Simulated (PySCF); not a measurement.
All values below come from PySCF with PBE0-D4/def2-TZVP.

```python
import json, numpy as np
from pyscf import gto, dft
from fastk import lowrank_exchange
atoms = """
O      1.258577    -0.329953     0.146767
Si    -0.359200    -0.126276     0.064294
Cl    -0.863763     1.865966     0.061639
H      1.802135     0.021624    -0.560041
H     -0.914275    -0.750898     1.278740
H     -0.928046    -0.691510    -1.180778
"""
def scf(charge, spin, dm0=None):
    mol = gto.M(atom=atoms, basis='def2-tzvp', ecp={}, charge=charge, spin=spin, verbose=4, max_memory=3780)
    mf = dft.KS(mol, xc='pbe0').density_fit(auxbasis="def2-universal-jkfit")
    mf.disp = 'd4'
    mf.grids.level = 3
    mf.conv_tol = 1e-8
    mf.max_cycle = 60
    mf.kernel(dm0)
    if not mf.converged:
        mf = mf.newton().run(mf.mo_coeff, mf.mo_occ).undo_soscf()
    return mf
mf = scf(0, 0)
lowrank_exchange(mf)  # same exchange matrices as the stock routine, built faster for response steps
e, occ = np.ravel(mf.mo_energy), np.ravel(mf.mo_occ)
ev = 27.211386245988
occupied, empty = np.sort(e[occ > 0]) * ev, np.sort(e[occ == 0]) * ev
print("highest occupied levels (eV):", np.round(occupied[-6:], 3))
print("lowest empty levels (eV):", np.round(empty[:6], 3))
res = dict(converged=bool(mf.converged), energy=mf.e_tot, dispersion=float(mf.get_dispersion()) if mf.do_disp() else 0.0, nlc=bool(mf.do_nlc()), nao=mf.mol.nao, cycles=mf.cycles,
           occupied=occupied[-8:].tolist(), empty=empty[:8].tolist(), dipole=mf.dip_moment().tolist(), s2=float(mf.spin_square()[0]),
           mulliken=mf.mulliken_pop(verbose=3)[1].tolist(), meta_lowdin=mf.mulliken_meta(verbose=3)[1].tolist())
mf.grids = dft.gen_grid.Grids(mf.mol).set(level=1).build()  # coarser grid for the response steps
for singlet, n in ((True, 6), (False, 3)):
    td = mf.TDA(); td.singlet = singlet; td.nstates = n; td.conv_tol = 1e-4; td.kernel(); td.analyze(verbose=3)
    res["singlets" if singlet else "triplets"] = dict(e=(td.e * ev).tolist(), converged=np.ravel(td.converged).tolist(), f=td.oscillator_strength().tolist() if singlet else None)
json.dump(res, open("result.json", "w"))
```

Output (fastk is a local helper that only speeds up exchange builds; the second block of atomic charges is the meta-Löwdin one):

```
nuclear repulsion = 151.774059937592
number of shells = 49
number of NR pGTOs = 196
number of NR cGTOs = 123
basis = def2-tzvp
ecp = {}

******** <class 'pyscf.df.df_jk.DFRKS'> ********
method = DFRKS
initial guess = minao
damping factor = 0
level_shift factor = 0
DIIS = <class 'pyscf.scf.diis.CDIIS'>
diis_start_cycle = 1
diis_space = 8
diis_damp = 0
SCF conv_tol = 1e-08
SCF conv_tol_grad = None
SCF max_cycles = 60
direct_scf = False
XC library pyscf.dft.libxc version 7.1.2
    S. Lehtola, C. Steigemann, M. J. T. Oliveira, and M. A. L. Marques,  SoftwareX 7, 1–5 (2018)
XC functionals = pbe0
    C. Adamo and V. Barone,  J. Chem. Phys. 110, 6158 (1999)
    M. Ernzerhof and G. E. Scuseria,  J. Chem. Phys. 110, 5029 (1999)
radial grids:
    Treutler-Ahlrichs [JCP 102, 346 (1995); DOI:10.1063/1.469408] (M4) radial grids

becke partition: Becke, JCP 88, 2547 (1988); DOI:10.1063/1.454033
grids dens level: 3
symmetrized grids: False
small_rho_cutoff = 0
Initial guess from minao.
tot grids = 81568
******** <class 'pyscf.df.df.DF'> ********
auxbasis = def2-universal-jkfit
Calc dispersion correction with DFTD4.
Parameters: xc=pbe0, atm=True
init E= -826.632187854281
  HOMO = -0.346295299485511  LUMO = -0.0333543814599472  gap/eV = 8.51556
cycle= 1 E= -826.430017324805  delta_E= 0.202  |g|= 0.717  |ddm|= 1.83
  HOMO = -0.221302080930297  LUMO = 0.0141742166435784  gap/eV = 6.40764
cycle= 2 E= -826.281319005741  delta_E= 0.149  |g|= 1.15  |ddm|= 0.965
  HOMO = -0.316929137822629  LUMO = 0.00236700223405947  gap/eV = 8.68849
cycle= 3 E= -826.519761635275  delta_E= -0.238  |g|= 0.0818  |ddm|= 0.644
  HOMO = -0.328408366255797  LUMO = 0.00690128517726486  gap/eV = 9.12424
cycle= 4 E= -826.521049738365  delta_E= -0.00129  |g|= 0.0356  |ddm|= 0.0863
  HOMO = -0.32665900365219  LUMO = 0.00631332386594904  gap/eV = 9.06064
cycle= 5 E= -826.521301420302  delta_E= -0.000252  |g|= 0.00533  |ddm|= 0.0295
  HOMO = -0.326232919313867  LUMO = 0.00667151183550091  gap/eV = 9.05879
cycle= 6 E= -826.521307335148  delta_E= -5.91e-06  |g|= 0.00197  |ddm|= 0.00496
  HOMO = -0.326312571949162  LUMO = 0.00653668441103426  gap/eV = 9.05729
cycle= 7 E= -826.521308332847  delta_E= -9.98e-07  |g|= 0.000243  |ddm|= 0.00152
  HOMO = -0.326280543976246  LUMO = 0.00654649048992999  gap/eV = 9.05668
cycle= 8 E= -826.521308345411  delta_E= -1.26e-08  |g|= 5.37e-05  |ddm|= 0.000259
  HOMO = -0.326287706907405  LUMO = 0.00654484528292656  gap/eV = 9.05684
cycle= 9 E= -826.521308346099  delta_E= -6.87e-10  |g|= 9.88e-06  |ddm|= 4.75e-05
  HOMO = -0.32628761882491  LUMO = 0.00654521753730556  gap/eV = 9.05684
Extra cycle  E= -826.521308346096  delta_E= 2.16e-12  |g|= 1.19e-05  |ddm|= 1.23e-05
converged SCF energy = -826.521308346096
highest occupied levels (eV): [-11.53  -11.518 -10.381  -9.736  -9.319  -8.879]
lowest empty levels (eV): [0.178 0.777 1.748 2.059 2.404 4.359]
Calc dispersion correction with DFTD4.
Parameters: xc=pbe0, atm=True
Dipole moment(X, Y, Z, Debye):  0.66162, -0.60908, -1.14870
 ** Mulliken atomic charges  **
charge of    0O =     -0.50838
charge of    1Si =      0.48323
charge of    2Cl =     -0.25317
charge of    3H =      0.32947
charge of    4H =     -0.01690
charge of    5H =     -0.03425
 ** Mulliken atomic charges  **
charge of    0O =     -0.74475
charge of    1Si =      0.91660
charge of    2Cl =     -0.31228
charge of    3H =      0.36051
charge of    4H =     -0.10039
charge of    5H =     -0.11970
tot grids = 25328

******** <class 'pyscf.tdscf.rks.TDA'> for <class 'pyscf.df.df_jk.DFRKS'> ********
nstates = 6 singlet
deg_eia_thresh = 1.000e-03
wfnsym = None
conv_tol = 0.0001
eigh lindep = 1e-12
eigh level_shift = 0
eigh max_cycle = 100

Excitation energies (eV)
[7.61699012 8.08061845 8.17750724 8.44612197 8.67953968 9.03036767]

** Singlet excitation energies and oscillator strengths **
Excited State   1:      7.61699 eV    162.77 nm  f=0.0021
Excited State   2:      8.08062 eV    153.43 nm  f=0.0099
Excited State   3:      8.17751 eV    151.62 nm  f=0.0280
Excited State   4:      8.44612 eV    146.79 nm  f=0.0129
Excited State   5:      8.67954 eV    142.85 nm  f=0.0508
Excited State   6:      9.03037 eV    137.30 nm  f=0.0033

******** <class 'pyscf.tdscf.rks.TDA'> for <class 'pyscf.df.df_jk.DFRKS'> ********
nstates = 3 triplet
deg_eia_thresh = 1.000e-03
wfnsym = None
conv_tol = 0.0001
eigh lindep = 1e-12
eigh level_shift = 0
eigh max_cycle = 100

Excitation energies (eV)
[7.23809201 7.59319986 7.71220951]

** Triplet excitation energies and oscillator strengths **
Excited State   1:      7.23809 eV    171.29 nm  f=0.0000
Excited State   2:      7.59320 eV    163.28 nm  f=0.0000
Excited State   3:      7.71221 eV    160.76 nm  f=0.0000
```

Cost: around 70 core-seconds (rough).
